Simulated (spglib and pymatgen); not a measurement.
**Rb2ScInCl6 structure problem**

A powder of Rb2ScInCl6 is cubic.

Simulated powder pattern, Mo Kα, λ = 0.71073 Å (kinematic, ideal powder, no thermal factors, no anomalous dispersion; the 18 strongest lines at most, above 1 %, up to 2θ = 45°):

```tsv
2θ (°)	I/Imax (%)
10.55	100
12.37	13
12.93	29
14.94	87
16.28	14
18.32	47
21.18	61
23.72	28
24.89	9.7
26.02	21
28.15	31
30.13	9.6
32.01	14
33.79	25
35.49	8.4
37.13	18
38.70	16
41.70	11
```

Task: What lattice and cell parameters give these lines?

Result: Centring F, a = b = c = 10.937 Å, α = β = γ = 90.00°. Lines: 10.55° (220), 12.37° (311), 12.93° (222), 14.94° (400), 16.28° (331), 18.32° (422), 21.18° (440), 23.72° (620), 24.89° (622), 26.02° (444), 28.15° (642), 30.13° (800), 32.01° (822)+(660), 33.79° (840), 35.49° (664), 37.13° (844), 38.70° (862)+(10 2 0), 41.70° (10 4 2). The structure behind the pattern has space group Fm-3m (No. 225); the lines alone need not fix it.

Structure: Materials Project mp-1114049, relaxed with DFT. By spglib and pymatgen, symprec 0.01 Å.
